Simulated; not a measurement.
# S on Fe(110): change of the work function, part 5 of 5

Wanted: Δφ(θ) for S/Fe(110), starting from the longbridge site.

Plane-wave DFT, RPBE, built-in PAW (the session's first sound run).

So far, work function, upper face (eV): step 2 (the clean slab, RPBE) 4.58; step 7 (the 0.25 ML cell at another level of theory, cutoff 420 eV, functional PBE) 5.13; step 8 (the 0.25 ML cell at another level of theory, cutoff 500 eV, functional r2SCAN) 5.25; step 9 (the 0.25 ML cell at another level of theory, cutoff 1320 eV, functional PBE, PBE JTH) 5.13; step 10 (the 0.25 ML cell at another level of theory, cutoff 420 eV, functional revpbe) 5.03.

## (12) A changed input

This step: plane-wave DFT, RPBE, built-in PAW.

System of this step: Fe4S (S/Fe(110)). The cell holds 5 atoms: 4 Fe and 1 S. Cell: a = 2.485 Å, b = 2.485 Å, c = 26.134 Å, α = 90.0°, β = 90.0°, γ = 70.5°. Vacuum lies along c.

A run with a changed input: it repeats the earlier run at 1 ML with scf.convergence.dr2_threshold from 1e-08 to 1e-06 and accuracy to medium.

input.yaml reads:

```yaml
crystal:
  lattice:
    - [2.029396462, -1.435, 0.0]
    - [2.029396462, 1.435, 0.0]
    - [0.0, 0.0, 26.1336229622]
  atoms:
    - { symbol: Fe, position: [0.0, 0.0, 0.3443839384], spin: 2.7 }
    - { symbol: Fe, position: [0.5, 0.5, 0.4220385546], spin: 2.49 }
    - { symbol: Fe, position: [0.0, 0.0, 0.500591365], spin: 2.48 }
    - { symbol: Fe, position: [0.5, 0.5, 0.5778205614], spin: 2.69 }
    - { symbol: S, position: [0.0, 0.0, 0.6556160616] }
magnetization:
  spin_polarized: true
kpoints:
  mp_grid: { grid: [13, 13, 1] }
hamiltonian:
  xc: rpbe
scf:
  occupations: { method: fermi_dirac, width: 0.1 }
  convergence: { dr2_threshold: 1.0e-06 }
efield:
  axis: 3
  dipole_correction: true
  ramp_position: 0.97
  ramp_width: 0.06
relax:
  f_tol: 0.02
  max_steps: 60
  constraints: [{ sites: [0, 1] }]
output:
  bader: true
  write_potential: true
  write_density: true
  volumetric_format: npy
accuracy: medium
```

Started as:

```sh
dft run input.yaml --threads 4 --pin off --max-ram 12288MiB --backend cpu --events-out ev --progress --plain --runs-dir out
```

Numbers of over 12 decimals in the logs are rounded to 6 here.

The program printed:

```text
Warning: scf.convergence.dr2_threshold = 1e-6 eV is looser than this run's default, which is 1e-7 eV or tighter. The error in the forces grows as the threshold's square root, so leave the key out unless less accurate forces are enough
[...]
Crystal: 5 atoms, lattice volume = 152.212 Å³
Basis set: ecut = 420 eV, 2981 PW (Γ), exchange–correlation on 36×36×360 points (8 copies of the dense FFT grid, shifted against one another)
Bands: 49, of which v1, the nominal top of the filled ones, is band 35 counted from 1 (34 counted from 0)
Symmetry: 4 space group operations
k-points: 49 of 169
[...]
Starting moments: Σ|m| = 10.36 μB on 4 of 5 sites
[...]
SCF iter   1: F=—  HF=-18844.176610 eV  |F-HF|=—  |Δ(HF+E_count)|=         —  Δρ=3.75e-2 (↑1.52e-2 ↓3.75e-2)  dr2=3.58e1  dr2_m=4.82e-1  M=9.983 μB ∫|m|=10.156 μB  β_m=1.00  ethr=3.10e-3  p=-0.000 e·Å  D=-9.65e-7 V/Å  ΔV_dip=0.00 eV  dr2_dipole=9.24e0  V_vac-E_F(+/−)=6.94/6.94 eV  ⟨swp⟩=12.3  Hψ=26567  notcnv=0  defer=70
[...]
SCF iter  14: F=-18845.155489 eV  HF=-18845.155489 eV  |F-HF|=1.70e-7  |Δ(HF+E_count)|=   3.80e-8  Δρ=6.36e-6 (↑6.17e-6 ↓6.36e-6)  dr2=2.48e-7  dr2_m=7.17e-9  M=10.393 μB ∫|m|=10.859 μB  ethr=8.56e-10  p=0.006 e·Å  D=7.69e-3 V/Å  ΔV_dip=-0.20 eV  dr2_dipole=5.04e-9  V_vac-E_F(+/−)=4.36/4.56 eV  ⟨swp⟩=8.8  Hψ=35386  notcnv=0
SCF 1 converged in 14 iterations: F = -18845.155489 eV  dr2 = 2.48e-7
[...]
relax step   1: F+E_penalty+E_count = -18845.15548892 eV  Δ(F+E_penalty+E_count) = +0.000e0 eV  max|allowed force component| = 5.278e-1 eV/Å  Δτ_max = 0.0000 Å  (14 SCF iters, accepted)
[...]
SCF iter   8: F=-18845.172081 eV  HF=-18845.172081 eV  |F-HF|=7.04e-7  |Δ(HF+E_count)|=   3.90e-7  Δρ=8.74e-6 (↑8.74e-6 ↓8.53e-6)  dr2=8.16e-7  dr2_m=9.27e-9  M=10.367 μB ∫|m|=10.833 μB  ethr=8.92e-10  p=0.008 e·Å  D=9.47e-3 V/Å  ΔV_dip=-0.25 eV  dr2_dipole=5.20e-9  V_vac-E_F(+/−)=4.32/4.56 eV  ⟨swp⟩=9.0  Hψ=34012  notcnv=0
SCF 2 converged in 8 iterations: F = -18845.172081 eV  dr2 = 8.16e-7
relax step   2: F+E_penalty+E_count = -18845.17208058 eV  Δ(F+E_penalty+E_count) = -1.659e-2 eV  max|allowed force component| = 3.605e-1 eV/Å  Δτ_max = 0.0352 Å  (8 SCF iters, accepted)
SCF iter   1: F=—  HF=-18845.193402 eV  |F-HF|=—  |Δ(HF+E_count)|=         —  Δρ=5.23e-3 (↑5.23e-3 ↓2.90e-3)  dr2=9.46e-2  dr2_m=1.84e-2  M=10.244 μB ∫|m|=10.719 μB  β_m=1.00  ethr=1.07e-3  p=0.008 e·Å  D=9.47e-3 V/Å  ΔV_dip=-0.25 eV  dr2_dipole=4.24e-2  V_vac-E_F(+/−)=4.26/4.51 eV  ⟨swp⟩=5.2  Hψ=12654  notcnv=0  defer=233
[...]
SCF iter  11: F=-18845.188176 eV  HF=-18845.188176 eV  |F-HF|=2.27e-7  |Δ(HF+E_count)|=   7.14e-8  Δρ=3.98e-6 (↑1.75e-6 ↓3.98e-6)  dr2=1.94e-7  dr2_m=7.12e-9  M=10.255 μB ∫|m|=10.722 μB  ethr=2.92e-10  p=0.012 e·Å  D=1.39e-2 V/Å  ΔV_dip=-0.36 eV  dr2_dipole=6.63e-8  V_vac-E_F(+/−)=4.20/4.57 eV  ⟨swp⟩=8.3  Hψ=33189  notcnv=0
SCF 3 converged in 11 iterations: F = -18845.188176 eV  dr2 = 1.94e-7
[...]
relax step   3: F+E_penalty+E_count = -18845.18817615 eV  Δ(F+E_penalty+E_count) = -1.610e-2 eV  max|allowed force component| = 5.443e-2 eV/Å  Δτ_max = 0.1042 Å  (11 SCF iters, accepted)
SCF iter   1: F=—  HF=-18845.188613 eV  |F-HF|=—  |Δ(HF+E_count)|=         —  Δρ=9.52e-4 (↑9.52e-4 ↓6.86e-4)  dr2=2.77e-3  dr2_m=6.91e-4  M=10.282 μB ∫|m|=10.748 μB  β_m=1.00  ethr=7.61e-5  p=0.012 e·Å  D=1.39e-2 V/Å  ΔV_dip=-0.36 eV  dr2_dipole=1.07e-3  V_vac-E_F(+/−)=4.21/4.57 eV  ⟨swp⟩=3.1  Hψ=9648  notcnv=0  defer=234
[...]
SCF iter   9: F=-18845.188518 eV  HF=-18845.188518 eV  |F-HF|=5.68e-7  |Δ(HF+E_count)|=   6.35e-8  Δρ=8.45e-6 (↑6.81e-6 ↓8.45e-6)  dr2=6.24e-7  dr2_m=5.79e-9  M=10.281 μB ∫|m|=10.749 μB  ethr=3.22e-10  p=0.011 e·Å  D=1.33e-2 V/Å  ΔV_dip=-0.35 eV  dr2_dipole=5.51e-10  V_vac-E_F(+/−)=4.22/4.57 eV  ⟨swp⟩=8.4  Hψ=33804  notcnv=0
SCF 4 converged in 9 iterations: F = -18845.188518 eV  dr2 = 6.24e-7
relax step   4: F+E_penalty+E_count = -18845.18851751 eV  Δ(F+E_penalty+E_count) = -3.414e-4 eV  max|allowed force component| = 8.800e-3 eV/Å  Δτ_max = 0.0234 Å  (9 SCF iters, accepted)
[...]
SCF converged after 9 iterations
Magnetization: 10.2815 μB (40.1407 up, 29.8593 down)
Absolute magnetization: 10.7497 μB (∫|ρ↑−ρ↓|, with the PAW one-centre terms)
[...]
Per-site moments (μB) at R_I (Å): [(2.708270, 1.025266), (2.506772, 1.025266), (2.519562, 1.025266), (2.499828, 0.979948), (0.068496, 0.979948)]
Free energy (F): -18845.188518 eV
[...]
Internal energy: -18845.043589 eV  (E = F + TS)
E sigma→0 (E₀):  -18845.116053 eV
Entropy (-TS):   -0.144929 eV (-28.986 meV/atom)
Fermi energy:    4.099054 eV
Dipole field:    D = 0.013317 V/Å  (p = 0.011202 e·Å, saw-weighted, corrected)
Work function:   Φ+ = 4.2186 eV   Φ− = 4.5666 eV
[...]
--- Forces (eV/Å), atoms counted from 1 ---
  atom   1  Fe     0.00000000     0.00000000     0.00041154
  atom   2  Fe     0.00000000     0.00000000     0.01054326
  atom   3  Fe     0.00000000     0.00000000     0.00580436
  atom   4  Fe     0.00000000     0.00000000    -0.00799146
  atom   5  S      0.00000000     0.00000000    -0.00880036
  max |Σ_I F_I| component: 3.27e-5 eV/Å
--- Band table (eV; the first three rows and the last of 98) ---
  k-point 0 ↑: bands = [... 31 lower, 2.2621, 2.3971, 2.7489, 2.7875, 2.8754, 2.8912, 2.9101, 3.0034, ... 10 higher]
  k-point 1 ↑: bands = [... 31 lower, 2.3161, 2.3803, 2.7006, 2.7252, 2.7760, 2.8555, 2.9283, 2.9673, ... 10 higher]
  k-point 2 ↑: bands = [... 31 lower, 2.2850, 2.3287, 2.5904, 2.7226, 2.7756, 2.8253, 2.9108, 3.0131, ... 10 higher]
  k-point 48 ↓: bands = [... 31 lower, 5.2020, 5.3572, 5.4956, 5.6005, 6.1247, 6.1548, 6.3354, 6.5064, ... 10 higher]
--- Relaxed structure (4 steps of the walk, 4 accepted, 0 SCFs on fresh bases) ---
  F+E_penalty+E_count = -18845.18851751 eV   max|allowed force component| = 8.800e-3 eV/Å
  atoms:
    - { symbol: Fe, position: [0.0, 0.0, 0.3443839384] }
    - { symbol: Fe, position: [0.5, 0.5, 0.4220385546] }
    - { symbol: Fe, position: [0.0, 0.0, 0.500468] }
    - { symbol: Fe, position: [0.5, 0.5, 0.578730] }
    - { symbol: S, position: [0.0, 0.0, 0.651175] }
--- Bader charges: 5 sites ---
  site symbol  charge [e]  shift [e]    m [muB]
     0     Fe     -0.0201     0.0001     2.7496
     1     Fe      0.0180     0.0001     2.4440
     2     Fe      0.0240     0.0000     2.4709
     3     Fe      0.2979     0.0018     2.5034
     4      S     -0.3197     0.0018     0.1136
  estimated error of the sums over rays = 3.0e-4 e
```

Elapsed: 1.8 min, on 4 threads of Arm Neoverse V1, shared host; peak memory 0.84 GiB.

Step by step:

```
step  energy less that of the first step (eV)  largest force component (eV/Å)
   1                                   0.0000                          0.5278
   2                                  -0.0166                          0.3605
   3                                  -0.0327                          0.0544
   4                                  -0.0330                          0.0088
```

The run keeps the 4 symmetry operations that it works with, so distortions that break them were not tested.

The atoms that moved most (Å):

```
atom     dx     dy      dz  length
  S5  0.000  0.000  -0.116   0.116
 Fe4  0.000  0.000   0.024   0.024
```

Final coordinates:

```xyz
5
Lattice="2.0294 -1.4350 0.0000 2.0294 1.4350 0.0000 0.0000 0.0000 26.1336" Properties=species:S:1:pos:R:3
Fe    0.0000    0.0000    9.0000
Fe    2.0294    0.0000   11.0294
Fe    0.0000    0.0000   13.0791
Fe    2.0294    0.0000   15.1243
S     0.0000    0.0000   17.0176
```

Numbers from this step:

```yaml
energy_at_zero_smearing: -18845.1161 eV
total_moment: 10.28 μB
site_moments: 2.708, 2.507, 2.520, 2.500, 0.06850 μB
work_function_upper_face: 4.219 eV
work_function_lower_face: 4.567 eV
dipole_along_the_normal: 0.01120 e·Å
step_between_the_vacuum_levels: -0.3480 eV
```

Site moment by atom:

| atom | site moment (μB) |
| --- | --- |
| Fe1 | 2.71 |
| Fe2 | 2.51 |
| Fe3 | 2.52 |
| Fe4 | 2.50 |
| S5 | 0.07 |

```
                      quantity  this run  earlier run  difference
work function, upper face (eV)     4.219        4.218      7.3e-4
work function, lower face (eV)     4.567        4.566      8.8e-4
 dipole along the normal (e·Å)   0.01120      0.01120      4.8e-6
             total moment (μB)     10.28        10.28      7.2e-5
```

Nothing in the table moves by 0.01 in its unit (for the dipole 0.5 % and 5e-5 e·Å). The run took 42 SCF cycles against 56.

First to last step the energy falls by 0.033 eV; the largest move, 0.12 Å, is that of S5.

## (13) Varying the input: scf.lower_state_search = "light"

System of this step: Fe(110). The cell holds 4 atoms: 4 Fe. Cell: a = 2.485 Å, b = 2.485 Å, c = 24.088 Å, α = 90.0°, β = 90.0°, γ = 70.5°. Vacuum lies along c.

Another changed input: it repeats the earlier run at 0 ML with scf.lower_state_search to light.

input.yaml, the sections that differ from step 12:

```yaml
crystal:
  lattice:
    - [2.029396462, -1.435, 0.0]
    - [2.029396462, 1.435, 0.0]
    - [0.0, 0.0, 24.088189386]
  atoms:
    - { symbol: Fe, position: [0.0, 0.0, 0.3736270857], spin: 2.5 }
    - { symbol: Fe, position: [0.5, 0.5, 0.4578756952], spin: 2.5 }
    - { symbol: Fe, position: [0.0, 0.0, 0.5421243048], spin: 2.5 }
    - { symbol: Fe, position: [0.5, 0.5, 0.6263729143], spin: 2.5 }
scf:
  occupations: { method: fermi_dirac, width: 0.1 }
  convergence: { dr2_threshold: 1.0e-08 }
  lower_state_search: light
output:
  write_potential: true
  write_density: true
  volumetric_format: npy
# magnetization, kpoints, hamiltonian, efield, relax: as in step 12
# accuracy: removed
```

The program printed:

```text
[...]
Crystal: 4 atoms, lattice volume = 140.298 Å³
Basis set: ecut = 420 eV, 2715 PW (Γ), exchange–correlation on 36×36×324 points (8 copies of the dense FFT grid, shifted against one another)
Bands: 45, of which v1, the nominal top of the filled ones, is band 32 counted from 1 (31 counted from 0)
Symmetry: 4 space group operations
k-points: 49 of 169
[...]
Starting moments: Σ|m| = 10 μB on 4 of 4 sites
[...]
SCF iter   1: F=—  HF=-17938.601866 eV  |F-HF|=—  |Δ(HF+E_count)|=         —  Δρ=4.17e-2 (↑1.37e-2 ↓4.17e-2)  dr2=8.29e0  dr2_m=5.50e-1  M=9.790 μB ∫|m|=9.900 μB  β_m=1.00  ethr=3.10e-3  p=0.000 e·Å  D=4.69e-13 V/Å  ΔV_dip=-0.00 eV  dr2_dipole=2.91e-9  V_vac-E_F(+/−)=7.44/7.44 eV  ⟨swp⟩=11.3  Hψ=23294  notcnv=0  defer=48
[...]
SCF iter  16: F=-17939.572483 eV  HF=-17939.572483 eV  |F-HF|=5.04e-9  |Δ(HF+E_count)|=   5.19e-9  Δρ=1.12e-6 (↑6.98e-7 ↓1.12e-6)  dr2=7.09e-9  dr2_m=6.76e-11  M=10.297 μB ∫|m|=10.780 μB  ethr=1.19e-11  p=0.000 e·Å  D=1.50e-7 V/Å  ΔV_dip=-0.00 eV  dr2_dipole=1.10e-10  V_vac-E_F(+/−)=4.58/4.58 eV  ⟨swp⟩=7.0  Hψ=25971  notcnv=0
SCF 1 converged in 16 iterations: F = -17939.572483 eV  dr2 = 7.09e-9
[...]
relax step   1: F+E_penalty+E_count = -17939.57248288 eV  Δ(F+E_penalty+E_count) = +0.000e0 eV  max|allowed force component| = 1.614e-1 eV/Å  Δτ_max = 0.0000 Å  (16 SCF iters, accepted)
[...]
SCF iter  12: F=-17939.573648 eV  HF=-17939.573648 eV  |F-HF|=6.45e-9  |Δ(HF+E_count)|=   3.46e-9  Δρ=9.37e-7 (↑6.91e-7 ↓9.37e-7)  dr2=7.47e-9  dr2_m=9.00e-11  M=10.306 μB ∫|m|=10.790 μB  ethr=3.10e-12  p=0.000 e·Å  D=5.98e-5 V/Å  ΔV_dip=-0.00 eV  dr2_dipole=5.25e-11  V_vac-E_F(+/−)=4.58/4.58 eV  ⟨swp⟩=6.2  Hψ=24577  notcnv=0
SCF 2 converged in 12 iterations: F = -17939.573648 eV  dr2 = 7.47e-9
[...]
relax step   2: F+E_penalty+E_count = -17939.57364815 eV  Δ(F+E_penalty+E_count) = -1.165e-3 eV  max|allowed force component| = 8.413e-2 eV/Å  Δτ_max = 0.0115 Å  (12 SCF iters, accepted)
SCF iter   1: F=—  HF=-17939.573917 eV  |F-HF|=—  |Δ(HF+E_count)|=         —  Δρ=8.47e-4 (↑5.33e-4 ↓8.47e-4)  dr2=1.56e-3  dr2_m=4.86e-4  M=10.309 μB ∫|m|=10.795 μB  β_m=1.00  ethr=2.59e-5  p=0.000 e·Å  D=5.94e-5 V/Å  ΔV_dip=-0.00 eV  dr2_dipole=3.29e-4  V_vac-E_F(+/−)=4.59/4.59 eV  ⟨swp⟩=3.3  Hψ=9203  notcnv=0  defer=207
[...]
SCF iter  11: F=-17939.574077 eV  HF=-17939.574077 eV  |F-HF|=4.37e-10  |Δ(HF+E_count)|=   3.18e-9  Δρ=4.39e-7 (↑4.12e-7 ↓4.39e-7)  dr2=1.96e-9  dr2_m=5.49e-11  M=10.313 μB ∫|m|=10.798 μB  ethr=1.56e-11  p=0.000 e·Å  D=1.28e-4 V/Å  ΔV_dip=-0.00 eV  dr2_dipole=8.74e-10  V_vac-E_F(+/−)=4.58/4.59 eV  ⟨swp⟩=8.4  Hψ=22597  notcnv=0
SCF 3 converged in 11 iterations: F = -17939.574077 eV  dr2 = 1.96e-9
relax step   3: F+E_penalty+E_count = -17939.57407695 eV  Δ(F+E_penalty+E_count) = -4.288e-4 eV  max|allowed force component| = 8.699e-4 eV/Å  Δτ_max = 0.0120 Å  (11 SCF iters, accepted)
[...]
SCF converged after 11 iterations
Magnetization: 10.3130 μB (37.1565 up, 26.8435 down)
Absolute magnetization: 10.7986 μB (∫|ρ↑−ρ↓|, with the PAW one-centre terms)
[...]
Per-site moments (μB) at R_I (Å): [(2.696687, 1.025266), (2.491155, 1.025266), (2.484873, 1.021525), (2.689858, 1.021525)]
Free energy (F): -17939.574077 eV
[...]
Internal energy: -17939.426787 eV  (E = F + TS)
E sigma→0 (E₀):  -17939.500432 eV
Entropy (-TS):   -0.147290 eV (-36.822 meV/atom)
Fermi energy:    3.097157 eV
Dipole field:    D = 0.000176 V/Å  (p = 0.000136 e·Å, saw-weighted, corrected)
Work function:   Φ+ = 4.5817 eV   Φ− = 4.5859 eV
[...]
--- Forces (eV/Å), atoms counted from 1 ---
  atom   1  Fe     0.00000000     0.00000000     0.05188597
  atom   2  Fe     0.00000000     0.00000000    -0.05234647
  atom   3  Fe     0.00000000     0.00000000     0.00086991
  atom   4  Fe     0.00000000     0.00000000    -0.00042795
  max |Σ_I F_I| component: 1.85e-5 eV/Å
--- Band table (eV; the first three rows and the last of 98) ---
  k-point 0 ↑: bands = [... 28 lower, 1.4559, 1.7176, 1.8230, 1.8543, 1.8581, 1.8904, 1.8933, 1.9965, ... 9 higher]
  k-point 1 ↑: bands = [... 28 lower, 1.5152, 1.5682, 1.7031, 1.7561, 1.8367, 1.8719, 1.9055, 1.9604, ... 9 higher]
  k-point 2 ↑: bands = [... 28 lower, 1.2694, 1.4330, 1.6667, 1.6846, 1.8380, 1.8615, 1.9041, 1.9348, ... 9 higher]
  k-point 48 ↓: bands = [... 28 lower, 4.4819, 4.5532, 4.6466, 5.1962, 5.3074, 5.5029, 5.5863, 5.6153, ... 9 higher]
--- Relaxed structure (3 steps of the walk, 3 accepted, 0 SCFs on fresh bases) ---
  F+E_penalty+E_count = -17939.57407695 eV   max|allowed force component| = 8.699e-4 eV/Å
  atoms:
    - { symbol: Fe, position: [0.0, 0.0, 0.373627] }
    - { symbol: Fe, position: [0.5, 0.5, 0.457876] }
    - { symbol: Fe, position: [0.0, 0.0, 0.543099] }
    - { symbol: Fe, position: [0.5, 0.5, 0.626886] }
```

The job ended after 68 s (4 threads; peak memory 0.74 GiB).

Step by step:

```csv
step,energy less that of the first step (eV),largest force component (eV/Å)
1,0.0000,0.1613
2,-0.0012,0.0841
3,-0.0016,0.0009
```

The run keeps the 4 symmetry operations that it works with, so distortions that break them were not tested.

The atoms that moved most (Å):

```csv
atom,dx,dy,dz,length
Fe3,0.000,0.000,0.023,0.023
Fe4,0.000,0.000,0.012,0.012
```

Final coordinates:

```xyz
4
Lattice="2.0294 -1.4350 0.0000 2.0294 1.4350 0.0000 0.0000 0.0000 24.0882" Properties=species:S:1:pos:R:3
Fe    0.0000    0.0000    9.0000
Fe    2.0294    0.0000   11.0294
Fe    0.0000    0.0000   13.0823
Fe    2.0294    0.0000   15.1005
```

This step gave:

| Quantity | Value |
| --- | --- |
| energy at zero smearing | -17939.5004 eV |
| total moment | 10.31 μB |
| site moments | 2.697, 2.491, 2.485, 2.690 μB |
| work function, upper face | 4.582 eV |
| dipole along the normal | 1.36e-4 e·Å |

| quantity | this run | earlier run | difference |
| --- | --- | --- | --- |
| work function, upper face (eV) | 4.582 | 4.582 | 0 |
| dipole along the normal (e·Å) | 1.36e-4 | 1.36e-4 | 0 |
| total moment (μB) | 10.31 | 10.31 | 0 |

Nothing in the table moves by 0.01 in its unit (for the dipole 0.5 % and 5e-5 e·Å).

## (14) Outcome

| Item | Value |
| --- | --- |
| work function of the clean face | 4.58 eV |
| work function at 0.25 ML | 5.03 eV |
| work function at 0.5 ML | 4.98 eV |
| work function at 1 ML | 4.22 eV |
| dipole per adsorbate at 0.25 ML, positive end outwards | -0.28 D |

In words: S raises the work function of Fe(110) at the lowest coverage, by 0.44 eV: the adsorbate layer has its negative end outwards. The change reverses its sign between the lowest and the highest coverage, while the adsorbate's height goes from 1.5 to 1.9 Å. At the highest coverage the adsorbates are pressed to about 2.5 Å, closer than unbonded atoms of this kind usually come, so a real layer may not reach it. The slab has 4 layers, at the tabulated experimental lattice constant, one starting site was run, and quantum-size effects of a slab this thin can reach one or two tenths of an eV. The magnetic order is the one reached from the typed start; other orders were not compared.

[Logs are printed without paths, hosts, clocks, repeated set-up lines and the standing remarks that a program may print on its own settings, such as how far it seeks lower states.]

[Hosts, paths, dates, database ids (printed as entryN), source tags and the programs' standing remarks are cut or masked in the printed files.]

[Maps of the electrostatic potential energy from the program leave out the sawtooth potential of an applied field or a dipole correction, so their vacuum need not be flat; planar profiles and work functions include it.]
